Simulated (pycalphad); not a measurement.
Computed with pycalphad from the COST 507 light-alloy database (1999), at 1 atm. The database dates from 1999; later assessments differ in places, in temperatures and in the compounds included.

Molar enthalpy of Sn-61.2Al (at.%) in equilibrium (SER reference):

```json
[
 {"T (K)": "1600", "H (kJ/mol)": "51.88", "phases": "liquid"},
 {"T (K)": "1520", "H (kJ/mol)": "49.44", "phases": "liquid"},
 {"T (K)": "1440", "H (kJ/mol)": "47.01", "phases": "liquid"},
 {"T (K)": "1360", "H (kJ/mol)": "44.57", "phases": "liquid"},
 {"T (K)": "1280", "H (kJ/mol)": "42.13", "phases": "liquid"},
 {"T (K)": "1200", "H (kJ/mol)": "39.69", "phases": "liquid"},
 {"T (K)": "1120", "H (kJ/mol)": "37.26", "phases": "liquid"},
 {"T (K)": "1040", "H (kJ/mol)": "34.82", "phases": "liquid"},
 {"T (K)": "960", "H (kJ/mol)": "32.38", "phases": "liquid"},
 {"T (K)": "920", "H (kJ/mol)": "31.16", "phases": "liquid"},
 {"T (K)": "880", "H (kJ/mol)": "29.96", "phases": "liquid"},
 {"T (K)": "800", "H (kJ/mol)": "20.86", "phases": "liquid + fcc"},
 {"T (K)": "720", "H (kJ/mol)": "16.31", "phases": "fcc + liquid"},
 {"T (K)": "640", "H (kJ/mol)": "13.01", "phases": "fcc + liquid"},
 {"T (K)": "560", "H (kJ/mol)": "10.24", "phases": "fcc + liquid"},
 {"T (K)": "480", "H (kJ/mol)": "4.94", "phases": "fcc + bct (Sn)"},
 {"T (K)": "440", "H (kJ/mol)": "3.80", "phases": "fcc + bct (Sn)"},
 {"T (K)": "400", "H (kJ/mol)": "2.69", "phases": "fcc + bct (Sn)"}
]
```

Cooling from 880 K to 480 K, across the freezing range, releases 25.0 kJ/mol, or 400 J/g. The slope is 30 J/(mol K) in the liquid and 29 J/(mol K) just below the solidus, where it includes any heat of precipitation. Liquidus 858 K, solidus 502 K. Changes were sought between steps of 40 K, so a narrower field can be missed.
